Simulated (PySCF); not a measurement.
Gas-phase reaction: 5 CH3CCl3 → 2 CH3Cl + C2H3Cl + 6 CHCl2

Computed with PySCF and rigid-rotor harmonic-oscillator thermochemistry at 1 bar. † marks an energy on the PBE0/def2-TZVP geometry and frequencies; other levels use their own. MP2 freezes the core. 6-31G* has spherical d functions here. Open shells (unrestricted): CHCl2 (multiplicity 2); the rest are closed-shell singlets. B3LYP is the form with VWN-RPA correlation. CHCl2: computed as isolated molecules; such fragments, hydroxides, amides, oligomers or adducts are transient or little studied in the gas. MP2 isn't extrapolated to the basis-set limit.

```json
[
 {"level": "B3LYP/6-31G*", "ΔH°(298 K), kJ": "975"},
 {"level": "B3LYP/def2-TZVP†", "ΔH°(298 K), kJ": "902"},
 {"level": "HF/def2-TZVP†", "ΔH°(298 K), kJ": "___"},
 {"level": "MP2/def2-TZVPP†", "ΔH°(298 K), kJ": "___"},
 {"level": "PBE0/def2-QZVP†", "ΔH°(298 K), kJ": "___"},
 {"level": "r2SCAN/def2-TZVP†", "ΔH°(298 K), kJ": "977"},
 {"level": "ωB97M-V/def2-TZVP†", "ΔH°(298 K), kJ": "1108"}
]
```

Q: Complete the blanks.

A: 
- HF/def2-TZVP†, ΔH°(298 K), kJ: 653
- MP2/def2-TZVPP†, ΔH°(298 K), kJ: 1220
- PBE0/def2-QZVP†, ΔH°(298 K), kJ: 982
